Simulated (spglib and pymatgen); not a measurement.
# Zr4Fe2N in Fd-3m

Space group Fd-3m, origin choice 1 (No. 227); a = b = c = 12.2064 Å, α = β = γ = 90.00°

```json
[
 {"atom": "Zr", "site": "16c", "symmetry": ".-3m", "x": "0.1250", "y": "0.1250", "z": "0.1250"},
 {"atom": "Zr", "site": "48f", "symmetry": "2.mm", "x": "0.0000", "y": "0.0000", "z": "0.3147"},
 {"atom": "Fe", "site": "32e", "symmetry": ".3m", "x": "0.3342", "y": "0.3341", "z": "0.3341"},
 {"atom": "N", "site": "16d", "symmetry": ".-3m", "x": "0.6250", "y": "0.6250", "z": "0.6250"}
]
```

Q: Do the factor-group analysis of the Γ-point phonons.

A: Point group m-3m, 28 atoms in the primitive cell, 84 modes. Γ = 2A1g + 2Eg + 3T1g + 5T2g + 4A2u + 4Eu + 9T1u + 5T2u. Acoustic: T1u. IR active: 8T1u. Raman active: 2A1g + 2Eg + 5T2g. Silent: 3T1g + 4A2u + 4Eu + 5T2u. (Labels as in phonopy's character tables, standard setting.)

Coordinates from mp-1193097 of the Materials Project (computed, not measured). (spglib and pymatgen; tolerance 0.01 Å.)
